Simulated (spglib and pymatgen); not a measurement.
```cif
data_Cl4O12Sb4Te4
_chemical_formula_sum 'Sb4 Te4 Cl4 O12'
_space_group_name_H-M_alt 'Pnma'
_space_group_IT_number 62
_space_group_name_Hall '-P 2ac 2n'
_cell_length_a 11.67437
_cell_length_b 5.51181
_cell_length_c 7.27707
_cell_angle_alpha 90.000
_cell_angle_beta 90.000
_cell_angle_gamma 90.000
loop_
_space_group_symop_operation_xyz
  'x, y, z'
  '-x, -y, -z'
  '-x+1/2, -y, z+1/2'
  'x+1/2, y, -z+1/2'
  'x+1/2, -y+1/2, -z+1/2'
  '-x+1/2, y+1/2, z+1/2'
  '-x, y+1/2, -z'
  'x, -y+1/2, z'
loop_
_atom_site_label
_atom_site_type_symbol
_atom_site_symmetry_multiplicity
_atom_site_Wyckoff_symbol
_atom_site_fract_x
_atom_site_fract_y
_atom_site_fract_z
_atom_site_occupancy
Sb1 Sb 4 c 0.24253 0.75000 0.08247 1
Te1 Te 4 c 0.07577 0.25000 0.18032 1
Cl1 Cl 4 c 0.07730 0.75000 0.39589 1
O1 O 8 d 0.12577 0.00472 0.00816 1
O2 O 4 c 0.22056 0.25000 0.30455 1
```

Task: How many optical modes are there at Γ, of which symmetry, and which show in IR and Raman spectra?

Result: Point group mmm, 24 atoms in the primitive cell, 72 modes. Γ = 11Ag + 7B1g + 11B2g + 7B3g + 7Au + 11B1u + 7B2u + 11B3u. Acoustic: B1u + B2u + B3u. IR active: 10B1u + 6B2u + 10B3u. Raman active: 11Ag + 7B1g + 11B2g + 7B3g. Silent: 7Au. (Labels as in phonopy's character tables, standard setting.)

Coordinates from mp-559379 of the Materials Project (computed, not measured). (spglib and pymatgen; tolerance 0.01 Å.)
